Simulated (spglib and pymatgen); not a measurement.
Space group P-31m (No. 162); a = b = 4.910 Å, c = 4.538 Å, α = β = 90.00°, γ = 120.00°

| atom | site | symmetry | x | y | z |
|---|---|---|---|---|---|
| Li | 2d | 3.2 | 0.3333 | 0.6667 | 0.5000 |
| Sn | 1a | -3.m | 0.0000 | 0.0000 | 0.0000 |
| F | 6k | ..m | 0.3291 | 0.3291 | 0.2550 |

Problem. What layers does a cut along (012) meet, and what is the surface unit cell?

Solution. Surface mesh 4.910 Å × 9.639 Å, angle 90.0°, area 47.32 Å². The stacking repeats (up to a lateral shift) every 2.002 Å. Layers (atoms within 0.1 Å grouped), per mesh:

```json
[
 {"layer": "1", "height (Å)": "0.00", "atoms": "Sn", "formal charge": "+4", "gap to next (Å)": "0.34"},
 {"layer": "2", "height (Å)": "0.34", "atoms": "F2", "formal charge": "-2", "gap to next (Å)": "0.33"},
 {"layer": "3", "height (Å)": "0.67", "atoms": "Li", "formal charge": "+1", "gap to next (Å)": "0.33"},
 {"layer": "4", "height (Å)": "1.00", "atoms": "F2", "formal charge": "-2", "gap to next (Å)": "0.33"},
 {"layer": "5", "height (Å)": "1.33", "atoms": "Li", "formal charge": "+1", "gap to next (Å)": "0.33"},
 {"layer": "6", "height (Å)": "1.66", "atoms": "F2", "formal charge": "-2", "gap to next (Å)": "0.34"}
]
```

With formal charges Li +1, Sn +4, F -1: the layers are charged, but a repeat unit that starts at layer 3 has no dipole, Tasker type II (non-polar for that cut).

Structure: Materials Project mp-1205739, relaxed with DFT. Worked out with spglib and pymatgen to 0.01 Å.
